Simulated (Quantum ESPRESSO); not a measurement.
Worked example: self-consistent single point of SiO2 (P4_2/mnm, 6 atoms in the cell) in Quantum ESPRESSO.

Level of theory: PBEsol, GBRV 1.5 ultrasoft (PBESOL) pseudopotentials (plane waves; Quantum ESPRESSO).

```yaml
crystal:
  lattice:
    - [4.29286, 0.00000, 0.00000]
    - [0.00000, 4.29286, 0.00000]
    - [0.00000, 0.00000, 2.73147]
  atoms:
    - { symbol: Si, position: [0.50000, 0.50000, 0.50000] }
    - { symbol: Si, position: [0.00000, 0.00000, 0.00000] }
    - { symbol: O, position: [0.69316, 0.69316, 0.00000] }
    - { symbol: O, position: [0.30684, 0.30684, 0.00000] }
    - { symbol: O, position: [0.80684, 0.19316, 0.50000] }
    - { symbol: O, position: [0.19316, 0.80684, 0.50000] }
```

Reference input (self-consistent single point, DFT, PBE, plane waves, GBRV 1.5 ultrasoft (PBE) pseudopotentials): ecutwfc = 40 Ry; ecutrho = 200 Ry; occupations = fixed; potentials = {Si: si_pbe_v1.uspp.F.UPF, O: o_pbe_v1.2.uspp.F.UPF}; K_POINTS = automatic 8 8 12 0 0 0; nbnd = 20; conv_thr = 1e-08 Ry; mixing_beta = 0.4. This run's input differs from it in these lines:

```diff
@@ -24,4 +24,4 @@
 ATOMIC_SPECIES
-Si    28.0850  si_pbe_v1.uspp.F.UPF
-O     15.9990  o_pbe_v1.2.uspp.F.UPF
+Si    28.0850  si_pbesol_v1.uspp.F.UPF
+O     15.9990  o_pbesol_v1.2.uspp.F.UPF
 ATOMIC_POSITIONS {bohr}
```

Output, abridged:

```
     Self-consistent Calculation

     iteration #  1     ecut=    40.00 Ry     beta= 0.40

---- Real-time Memory Report at c_bands before calling an iterative solver
           102 MiB given to the printing process from OS
            68 MiB allocation reported by mallinfo(arena+hblkhd)
------------------

     total energy              =    -148.43702330 Ry
     estimated scf accuracy    <       1.06027772 Ry

     iteration #  2     ecut=    40.00 Ry     beta= 0.40

---- Real-time Memory Report at c_bands before calling an iterative solver
           172 MiB given to the printing process from OS
   [... lines left out ...]

---- Real-time Memory Report at c_bands before calling an iterative solver
           175 MiB given to the printing process from OS
            99 MiB allocation reported by mallinfo(arena+hblkhd)
------------------

     total energy              =    -148.65879664 Ry
     estimated scf accuracy    <       0.00000002 Ry

     iteration # 10     ecut=    40.00 Ry     beta= 0.40

---- Real-time Memory Report at c_bands before calling an iterative solver
           176 MiB given to the printing process from OS
           100 MiB allocation reported by mallinfo(arena+hblkhd)
------------------
     End of self-consistent calculation

     highest occupied, lowest unoccupied level (ev):     9.2578   13.5757

!    total energy              =    -148.65879664 Ry
     estimated scf accuracy    <          1.9E-09 Ry

     convergence has been achieved in  10 iterations

     Forces acting on atoms (cartesian axes, Ry/au):

     atom    1 type  1   force =     0.00000000    0.00000000    0.00000000
     atom    2 type  1   force =     0.00000000    0.00000000    0.00000000
     atom    3 type  2   force =    -0.00826219   -0.00826219    0.00000000
     atom    4 type  2   force =     0.00826219    0.00826219    0.00000000
     atom    5 type  2   force =     0.00826219   -0.00826219    0.00000000
     atom    6 type  2   force =    -0.00826219    0.00826219   -0.00000000

     Total force =     0.023369     Total SCF correction =     0.000022

          total   stress  (Ry/bohr**3)                   (kbar)     P=     -174.29
  -0.00110547   0.00000000   0.00000000         -162.62        0.00        0.00
   0.00000000  -0.00110547   0.00000000            0.00     -162.62        0.00
   0.00000000   0.00000000  -0.00134346            0.00        0.00     -197.63

   JOB DONE.
```

The run converged in 10 iterations. Against the reference run the pressure goes from -11.28 to -17.43 GPa, the largest force goes from 0.275 to 0.300 eV/Å and the gap on the mesh goes from 4.375 to 4.318 eV.

The starting cell comes from a database of computed structures (which also holds hypothetical and non-ambient phases and stackings), without a prior relaxation at this level. Its lattice was rescaled by a random factor within 2.5 % of one. With a pressure of about -17 GPa the cell is away from its equilibrium volume at this level.

Cost on one core of a shared machine: roughly 70 s.
